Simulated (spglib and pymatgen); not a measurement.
NaMnAs in P4/nmm

Space group P4/nmm, origin choice 1 (No. 129); a = 4.133 Å, b = 4.133 Å, c = 7.002 Å, α = 90.00°, β = 90.00°, γ = 90.00°

| atom | site | symmetry | x | y | z |
|---|---|---|---|---|---|
| Na | 2c | 4mm | 0.0000 | 0.5000 | 0.3569 |
| Mn | 2a | -4m2 | 0.0000 | 0.0000 | 0.0000 |
| As | 2c | 4mm | 0.5000 | 0.0000 | 0.2040 |

Describe the stacking of atomic layers parallel to (001) and the surface mesh of an ideal cut.

Surface mesh 4.133 Å × 4.133 Å, angle 90.0°, area 17.08 Å². The stacking repeats (up to a lateral shift) every 7.002 Å. Layers (atoms within 0.1 Å grouped), per mesh:

| layer | height (Å) | atoms | gap to next (Å) |
|---|---|---|---|
| 1 | 0.00 | Na | 1.07 |
| 2 | 1.07 | As | 1.43 |
| 3 | 2.50 | Mn2 | 1.43 |
| 4 | 3.93 | As | 1.07 |
| 5 | 5.00 | Na | 2.00 |

The structure is the DFT-relaxed one (GGA, GGA+U or r2SCAN) of Materials Project entry mp-20612. (spglib and pymatgen; tolerance 0.01 Å.)
